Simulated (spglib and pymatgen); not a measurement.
Simulated powder pattern, Co Kα, λ = 1.79026 Å (kinematic, ideal powder, no thermal factors, no anomalous dispersion; the 14 strongest lines at most, above 1 %, up to 2θ = 90°):

```tsv
2θ (°)	I/Imax (%)
21.14	56
21.21	21
29.19	97
37.09	43
37.21	30
40.28	57
42.40	100
42.51	42
45.92	22
47.95	22
55.90	18
67.01	30
74.68	31
81.18	28
```

Question: To which candidate does the pattern belong?
(A) Al3GaN4, P-43m (No. 215), a = b = c = 4.4014 Å, α = β = γ = 90.00°
(B) AlIn2N3, Cmc2₁ (No. 36), a = 10.2962 Å, b = 5.9257 Å, c = 5.5000 Å, α = β = γ = 90.00°
(C) AlGa3N4, Pm (No. 6), a = 5.1456 Å, b = 3.1671 Å, c = 5.4837 Å, α = γ = 90.00°, β = 90.04°
(D) Al2InN3, Cmc2₁ (No. 36), a = 9.7600 Å, b = 5.6110 Å, c = 5.1995 Å, α = β = γ = 90.00°

Answer: D, Al2InN3, Cmc2₁ (No. 36), a = 9.7600 Å, b = 5.6110 Å, c = 5.1995 Å, α = β = γ = 90.00°

Other candidates: AlIn2N3, DFT-relaxed, Materials Project mp-1245824; Al3GaN4, DFT-relaxed, Materials Project mp-1019378; AlGa3N4, DFT-relaxed, Materials Project mp-1228943.

Structure: Materials Project mp-1246874, relaxed with DFT. Analysis: spglib and pymatgen, 0.01 Å.
